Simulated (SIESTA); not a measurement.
SIESTA 5.4.2, DFT, PBE, numerical atomic orbitals DZP, PseudoDojo PBE standard norm-conserving (rewritten from UPF to PSML): P2Ir, atoms displaced (from the phase in space group 14, mp-10155) (P8Ir4), 12 atoms. Basis and mesh were picked for this test and aren't claimed converged.

```
Property                                                   Value
----------------------------  ----------------------------------
cell                          5.77, 5.81, 5.87 Å; 90, 111.3, 90°
distance to the nearest atom                      2.21 to 2.31 Å
task                                                         scf
k mesh                                                     4×4×4
PAO.BasisSize                                                DZP
PAO.EnergyShift                                          0.01 Ry
MeshCutoff                                                300 Ry
ElectronicTemperature                                      300 K
MaxSCFIterations                                             200
SCF.DM.Tolerance                                          0.0001
Diag.ParallelOverK                                          true
SolutionMethod                                  diagon (default)
Diag.Algorithm                      Divide-and-Conquer (default)
SCF.H.Tolerance                               0.001 eV (default)
k-points                                                      44
basis orbitals                                               180
electrons                                                    108
real-space mesh                                         60×64×60
```

Settings of this run: SCF.Mixer.Method = Pulay, SCF.Mixer.Weight = 0.01, SCF.Mixer.History = 6, SCF.Mix.First = true, SCF.Mix = Hamiltonian, SCF.Mixer.Variant = stable, SCF.Mixer.Restart = 0; 2 ranks.

| iteration | FreeEng (eV) | dDmax | dHmax (eV) |
|---|---|---|---|
| 1 | -13976.459917 | 1.680705 | 24.283139 |
| 2 | -13982.546386 | 0.015326 | 23.201095 |
| 3 | -14043.529718 | 0.305252 | 1.495061 |
| 4 | -14043.575157 | 0.006155 | 1.261238 |
| 5 | -14043.783182 | 0.040045 | 0.895443 |
| 6 | -14043.853611 | 0.033080 | 0.900559 |
| 7 | -14043.875090 | 0.006954 | 0.306615 |
| 8 | -14043.890848 | 0.017703 | 0.194954 |
| 9 | -14043.891878 | 0.003626 | 0.085049 |
| 10 | -14043.893221 | 0.002728 | 0.087118 |
| 11 | -14043.893491 | 0.000855 | 0.050642 |
| 12 | -14043.893642 | 0.000930 | 0.041502 |
| 13 | -14043.893670 | 0.000119 | 0.039355 |
| 14 | -14043.894002 | 0.000813 | 0.011167 |
| 15 | -14043.894003 | 0.000025 | 0.011589 |
| 16 | -14043.894013 | 0.000108 | 0.009721 |
| 17 | -14043.894014 | 0.000017 | 0.009644 |
| 18 | -14043.894033 | 0.000473 | 0.004291 |
| 19 | -14043.894033 | 0.000047 | 0.003020 |
| 20 | -14043.894033 | 0.000013 | 0.002544 |
| 21 | -14043.894034 | 0.000050 | 0.001389 |
| 22 | -14043.894034 | 0.000022 | 0.001452 |
| 23 | -14043.894034 | 0.000009 | 0.001646 |
| 24 | -14043.894035 | 0.000018 | 0.001391 |
| 25 | -14043.894035 | 0.000021 | 0.001379 |
| 26 | -14043.894036 | 0.000082 | 0.000462 |

It converged after 26 SCF iterations.

Q: The cycle is slow. Which setting should be changed?

A: This is not unique; one that fits is SCF.Mixer.Weight = 0.25 (11 SCF iterations), all else kept. The other changes of this size gave: SCF.Mixer.Weight = 0.05 (16); SCF.Mixer.Weight = 0.02 (19). The first change moves the result by: energy equal as printed, forces (largest component) 0.14 meV/Å, pressure under 0.001 GPa. Counts are of single runs.
